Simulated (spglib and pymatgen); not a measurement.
## YbSiPt2: one structure

Space group Pnma (No. 62); a = 7.313 Å, b = 6.926 Å, c = 5.540 Å, α = β = γ = 90.00°

| atom | site | symmetry | x | y | z |
|---|---|---|---|---|---|
| Yb | 4c | .m. | 0.0204 | 0.7500 | 0.3706 |
| Si | 4c | .m. | 0.1236 | 0.2500 | 0.1277 |
| Pt | 8d | 1 | 0.3266 | 0.0518 | 0.3978 |

Problem. Compute the powder pattern for Cu Kα1 radiation (λ = 1.54056 Å).

Solution. Simulated powder pattern, Cu Kα1, λ = 1.54056 Å (kinematic, ideal powder, no thermal factors, no anomalous dispersion; the 30 strongest lines at most, above 1 %, up to 2θ = 90°):

```tsv
2θ (°)	I/Imax (%)	hkl
23.88	14	(111)
27.56	20	(210)
29.24	24	(201)
32.02	53	(211)
32.84	89	(121)
34.60	90	(102)
35.68	89	(220)
37.02	83	(112)
39.32	48	(221)
40.39	100	(301)
42.38	42	(031)
43.60	58	(122)
44.23	55	(131)
46.48	22	(230)
52.67	20	(401)
52.83	11	(040)
55.71	13	(203)
57.41	12	(213)
62.33	25	(223)
64.57	21	(033)
64.97	54	(332)
65.01	20	(430)
67.58	17	(004)
71.29	13	(151)
72.08	15	(521)
72.72	15	(403)
75.27	11	(251)
78.18	21	(152)
78.83	16	(224)
78.95	18	(522)
```

Structure: Materials Project mp-864645, relaxed with DFT. (spglib and pymatgen; tolerance 0.01 Å.)
